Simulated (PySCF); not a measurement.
Homolysis of single bonds, series Al SiH3-H. All species are isolated molecules in the gas phase. Strings in code marks are SMILES.

A: radical fragment (`[AlH2]`)
B: whole molecule (`[AlH2][SiH3]`)
C: radical fragment (`[SiH3]`)
D: whole molecule (`[SiH3][Al]([SiH3])[SiH3]`)
E: whole molecule (`[AlH]([SiH3])[SiH3]`)
F: radical fragment (`[SiH3][Al][SiH3]`)

Order them by dipole moment (lowest first) at the level PBE0-D4/def2-TZVP run with PySCF 2.14.0.

C (0.03 D), D (0.12 D), B (0.23 D), E (0.33 D), A (0.43 D), F (0.70 D)
